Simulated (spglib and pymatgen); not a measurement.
**PmAs3: one structure**

An unreduced description of a crystal follows.

```yaml
crystal:
  lattice:
    - [6.20184, -2.06728, -5.06306]
    - [2.06728, -2.06728, 5.06306]
    - [4.13456, -4.13456, 0.00000]
  atoms:
    - { symbol: As, position: [0.48017, 0.89977, 0.94773] }
    - { symbol: As, position: [0.98017, 0.89977, 0.69773] }
    - { symbol: As, position: [0.48017, 0.89977, 0.44773] }
    - { symbol: Pm, position: [0.98017, 0.89977, 0.19773] }
```

Question: Find the space group, the conventional cell and the occupied Wyckoff positions.

Answer: Tetragonal, point group 4/mmm, Pearson symbol tI8; the primitive cell holds 4 atoms. Sites, in one of the equivalent choices of origin:

Space group I4/mmm (No. 139); a = 4.135 Å, b = 4.135 Å, c = 10.126 Å, α = 90.00°, β = 90.00°, γ = 90.00°

```tsv
atom	site	symmetry	x	y	z
Pm	2a	4/mmm	0.0000	0.0000	0.0000
As	4d	-4m2	0.0000	0.5000	0.2500
As	2b	4/mmm	0.0000	0.0000	0.5000
```

The structure is the DFT-relaxed one (GGA, GGA+U or r2SCAN) of Materials Project entry mp-1186535. Analysis: spglib and pymatgen, 0.01 Å.
